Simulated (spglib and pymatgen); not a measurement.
```
Rb2Mn(PS3)2
1.0
    6.18305     0.00000     0.00000
    0.00000    12.58576     0.00000
   -5.12138     0.00000     7.68452
Rb Mn P S
4 2 4 12
Direct
  0.79636   0.32623   0.52541
  0.20364   0.67377   0.47459
  0.20364   0.82623   0.97459
  0.79636   0.17377   0.02541
  0.50000   0.50000   0.00000
  0.50000   0.00000   0.50000
  0.15469   0.46025   0.12377
  0.84531   0.53975   0.87623
  0.84531   0.96025   0.37623
  0.15469   0.03975   0.62377
  0.96608   0.07512   0.74028
  0.03392   0.92488   0.25972
  0.03392   0.57512   0.75972
  0.96608   0.42488   0.24028
  0.72180   0.66456   0.95253
  0.27820   0.33544   0.04747
  0.27820   0.16456   0.54747
  0.72180   0.83544   0.45253
  0.55122   0.06806   0.25320
  0.44878   0.93194   0.74680
  0.44878   0.56806   0.24680
  0.55122   0.43194   0.75320
```

### Question
Determine the space group and list the independent atoms.

### Answer
Monoclinic, point group 2/m, Pearson symbol mP22; the primitive cell holds 22 atoms. Sites, in one of the equivalent choices of origin:

Space group P2₁/c (No. 14); a = 6.183 Å, b = 12.586 Å, c = 9.235 Å, α = γ = 90.00°, β = 123.68°

```tsv
atom	site	symmetry	x	y	z
Rb	4e	1	0.7964	0.1738	0.0254
Mn	2d	-1	0.5000	0.0000	0.5000
P	4e	1	0.1547	0.4603	0.1238
S	4e	1	0.0339	0.9249	0.2597
S	4e	1	0.2782	0.3354	0.0475
S	4e	1	0.5512	0.0681	0.2532
```

Structure: Materials Project mp-559643, relaxed with DFT. (spglib and pymatgen; tolerance 0.01 Å.)
